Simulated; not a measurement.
**Whose spectrum is this?**

Method: PBE, independent particles, without spin-orbit coupling, line width 0.1 eV (Gaussian); metals get a typed carrier damping. The response is along the first axis of the cell.

(E (eV), absorbance (%)): (0.00, 0.00), (0.25, 0.00), (0.50, 0.00), (0.75, 0.00), (1.00, 0.00), (1.25, 0.00), (1.50, 0.00), (1.75, 0.00), (2.00, 0.00), (2.25, 0.00), (2.50, 0.00), (2.75, 0.00), (3.00, 0.00), (3.25, 0.00), (3.50, 0.00), (3.75, 0.01), (4.00, 1.70), (4.25, 3.25), (4.50, 2.81), (4.75, 1.69), (5.00, 10.60), (5.25, 9.20), (5.50, 6.55), (5.75, 6.38), (6.00, 5.41), (6.25, 5.63), (6.50, 13.26), (6.75, 12.22), (7.00, 10.68), (7.25, 7.51), (7.50, 8.67), (7.75, 5.41), (8.00, 5.51)

Problem. Which of these systems gave the spectrum?
A. WS2 sheet (P-6m2)
B. H2RuO2 sheet (P-3m1)
C. CaH2S2 sheet (P3m1)
D. PtS2 sheet (P-3m1)

Solution. C. CaH2S2 sheet (P3m1): least direct gap 3.92 eV, static polarisability 1.32 Å, strongest peak along the first axis at 6.57 eV. The others: WS2 sheet (P-6m2), least direct gap 1.80 eV, static polarisability 6.59 Å, strongest peak along the first axis at 3.05 eV; H2RuO2 sheet (P-3m1), least direct gap 0.73 eV, static polarisability 2.44 Å, strongest peak along the first axis at 6.56 eV; PtS2 sheet (P-3m1), least direct gap 1.92 eV, static polarisability 6.50 Å, strongest peak along the first axis at 2.10 eV.

Cells made by substitution are models, which may or may not match a known phase.

Wall times in the study that this comes from, which may hold more runs than are used here (PBE, cutoff 420 eV), on shared hosts:

| run | formula | atoms | k-mesh | dense mesh | hardware | wall time |
| --- | --- | --- | --- | --- | --- | --- |
| cell relaxation | CaH2S2 | 5 | 7×7×1 | – | 4 threads of AMD EPYC 7R43 (Zen 3) | 22 s |
| SCF and bands | CaH2S2 | 5 | 7×7×1 | – | 4 threads of AMD EPYC 7R43 (Zen 3) | 14 s |
| SCF and optical response | CaH2S2 | 5 | 7×7×1 | 9×9×1 | 4 threads of AMD EPYC 7R43 (Zen 3) | 94 s |
| cell relaxation | WS2 | 3 | 10×10×1 | – | 4 threads of AMD EPYC 9R45 (Zen 5) | 3.1 s |
| SCF and bands | WS2 | 3 | 10×10×1 | – | 4 threads of AMD EPYC 9R45 (Zen 5) | 1 s |
| SCF and optical response | WS2 | 3 | 10×10×1 | 18×18×1 | 4 threads of AMD EPYC 9R45 (Zen 5) | 7.4 s |
| cell relaxation | H2RuO2 | 5 | 9×9×1 | – | 4 threads of AMD EPYC 9R45 (Zen 5) | 2.3 s |
| SCF and bands | H2RuO2 | 5 | 9×9×1 | – | 4 threads of AMD EPYC 9R45 (Zen 5) | 0.75 s |
| SCF and optical response | H2RuO2 | 5 | 9×9×1 | 12×12×1 | 4 threads of AMD EPYC 9R45 (Zen 5) | 4.7 s |
| cell relaxation | PtS2 | 3 | 9×9×1 | – | 4 threads of Intel Xeon Platinum 8559C (Emerald Rapids) | 4 s |
| SCF and bands | PtS2 | 3 | 9×9×1 | – | 4 threads of Intel Xeon Platinum 8559C (Emerald Rapids) | 1.4 s |
| SCF and optical response | PtS2 | 3 | 9×9×1 | 15×15×1 | 4 threads of Intel Xeon Platinum 8559C (Emerald Rapids) | 11 s |
